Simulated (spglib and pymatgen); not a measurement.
```cif
data_Hg6Sr2
_chemical_formula_sum 'Sr2 Hg6'
_space_group_name_H-M_alt 'Pmmn :1'
_space_group_IT_number 59
_space_group_name_Hall 'P 2 2ab -1ab'
_cell_length_a 5.32316
_cell_length_b 6.85563
_cell_length_c 5.98062
_cell_angle_alpha 90.000
_cell_angle_beta 90.000
_cell_angle_gamma 90.000
loop_
_space_group_symop_operation_xyz
  'x, y, z'
  '-x, -y, z'
  'x+1/2, -y+1/2, -z'
  '-x+1/2, y+1/2, -z'
  '-x+1/2, -y+1/2, -z'
  'x+1/2, y+1/2, -z'
  '-x, y, z'
  'x, -y, z'
loop_
_atom_site_label
_atom_site_type_symbol
_atom_site_symmetry_multiplicity
_atom_site_Wyckoff_symbol
_atom_site_fract_x
_atom_site_fract_y
_atom_site_fract_z
_atom_site_occupancy
Sr1 Sr 2 a 0.00000 0.00000 0.36341 1
Hg1 Hg 4 e 0.50000 0.24775 0.15202 1
Hg2 Hg 2 b 0.00000 0.50000 0.29872 1
```

### Question
Compute the powder pattern for Co Kα radiation (λ = 1.79026 Å).

### Answer
Simulated powder pattern, Co Kα, λ = 1.79026 Å (kinematic, ideal powder, no thermal factors, no anomalous dispersion; the 30 strongest lines at most, above 1 %, up to 2θ = 90°):

| 2θ (°) | d (Å) | I/Imax (%) | hkl |
|---|---|---|---|
| 17.22 | 5.981 | 6.9 | (001) |
| 22.91 | 4.507 | 8.3 | (011) |
| 24.58 | 4.205 | 6.8 | (110) |
| 26.02 | 3.976 | 2.0 | (101) |
| 30.28 | 3.428 | 1.9 | (020) |
| 34.84 | 2.990 | 10 | (002) |
| 35.03 | 2.974 | 26 | (021) |
| 39.31 | 2.662 | 37 | (200) |
| 40.16 | 2.607 | 50 | (102) |
| 40.34 | 2.596 | 100 | (121) |
| 43.10 | 2.437 | 5.7 | (112) |
| 45.98 | 2.292 | 2.9 | (211) |
| 51.11 | 2.075 | 4.7 | (122) |
| 53.52 | 1.988 | 6.4 | (202) |
| 53.66 | 1.983 | 16 | (221) |
| 57.30 | 1.867 | 1.9 | (103) |
| 62.59 | 1.723 | 16 | (023) |
| 62.78 | 1.718 | 1.8 | (132) |
| 62.97 | 1.714 | 9.9 | (040) |
| 71.83 | 1.526 | 9.7 | (302) |
| 71.95 | 1.524 | 20 | (321) |
| 74.02 | 1.487 | 2.6 | (042) |
| 76.46 | 1.447 | 19 | (223) |
| 76.81 | 1.441 | 12 | (240) |
| 76.90 | 1.439 | 5.3 | (104) |
| 77.37 | 1.432 | 16 | (142) |
| 81.56 | 1.370 | 1.9 | (024) |
| 84.54 | 1.331 | 4.7 | (400) |
| 86.74 | 1.304 | 2.0 | (204) |
| 87.19 | 1.298 | 3.6 | (242) |

The structure is the DFT-relaxed one (GGA, GGA+U or r2SCAN) of Materials Project entry mp-982376. Worked out with spglib and pymatgen to 0.01 Å.
